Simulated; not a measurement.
Input (RI-MP2/def2-QZVPPD):
A basis named .json is the Basis Set Exchange file of that set.

Input for the program:
```yaml
crystal:
  periodic: [false, false, false]
  atoms:
    - {symbol: Mo, position_ang: [-0.03082647, -0.00983208, -0.34889935]}
    - {symbol: O, position_ang: [0.04880822, 0.04963126, 1.57880544]}
    - {symbol: H, position_ang: [0.90424578, 0.01589724, 2.02332898]}
basis:
  gaussian:
    orbitals: def2-QZVPPD.json
    fitting: {mean_field: def2-universal-jkfit, correlation: def2-QZVPPD-RIFIT.json}
magnetization: {spin_polarized: true, initial_magnetization: 5}
correlation: {method: mp2, electrons: outside_noble_gas}
```

End of the output:

```
integrals: 0.12 GiB planned
350 factors; integrals over basis functions are off by at most 1.3e0 eV
474 factors; integrals over basis functions are off by at most 2.0e0 eV
mean field: 0.38 GiB planned
mean field evaluation 1: about -3889.6306 eV, gradient 2.5e1 eV
mean field evaluation 2: about -3891.3805 eV, gradient 1.8e1 eV
mean field evaluation 4: about -3892.7571 eV, gradient 2.0e0 eV
mean field evaluation 8: about -3892.8700 eV, gradient 1.2e-2 eV
mean field evaluation 16: about -3891.7879 eV, gradient 1.7e-6 eV
mean field evaluation 32: about -3891.9213 eV, gradient 7.1e0 eV
mean field -3892.87002688 eV, -143.0603348057 hartree, gradient 7.0e-6 eV, S^2 8.764250; 9 other end points of the search recorded, 0 dependent functions left out
5 core orbitals not correlated
reference -3892.87002688 eV, -143.0603348057 hartree; 9, 4 occupied and 166, 171 virtual orbitals, 474 factors
second order -10.22323693 eV of doubles, -0.00000000 eV of singles
Total energy: -3903.09326381 eV, -143.4360318334 hartree
```

The spin state was set by rule; other spins were not relaxed.
